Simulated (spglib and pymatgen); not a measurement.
Space group Ama2 (No. 40); a = 5.8863 Å, b = 11.0100 Å, c = 6.2900 Å, α = β = γ = 90.00°

```tsv
atom	site	symmetry	x	y	z
Li	4b	m..	0.2500	0.0645	0.0637
Zn	4a	..2	0.0000	0.0000	0.5626
I	4b	m..	0.2500	0.2815	0.3735
O	4b	m..	0.2500	0.4564	0.2772
O	4b	m..	0.2500	0.0823	0.4073
O	8c	1	0.5138	0.1875	0.0555
```

The cell is strained by +2 % along [110]; perpendicular directions and fractional coordinates are kept.

Problem. Which space group has the crystal after this change?

Solution. Monoclinic, point group 2 (order 2, from 4), Pearson symbol mS28. Sites in one of the equivalent settings:

Space group C2 (No. 5); a = 11.1816 Å, b = 6.2900 Å, c = 5.9127 Å, α = 90.00°, β = 90.94°, γ = 90.00°

| atom | site | symmetry | x | y | z |
|---|---|---|---|---|---|
| Li | 4c | 1 | 0.4355 | 0.4363 | 0.2500 |
| Zn | 2b | 2 | 0.5000 | 0.9374 | 0.5000 |
| Zn | 2a | 2 | 0.0000 | 0.4374 | 0.0000 |
| I | 4c | 1 | 0.2185 | 0.1265 | 0.2500 |
| O | 4c | 1 | 0.0436 | 0.2228 | 0.2500 |
| O | 4c | 1 | 0.4177 | 0.0927 | 0.2500 |
| O | 4c | 1 | 0.3125 | 0.4445 | 0.5138 |
| O | 4c | 1 | 0.1875 | 0.9445 | 0.0138 |

Structure: Materials Project mp-1104352, relaxed with DFT. By spglib and pymatgen, symprec 0.01 Å.
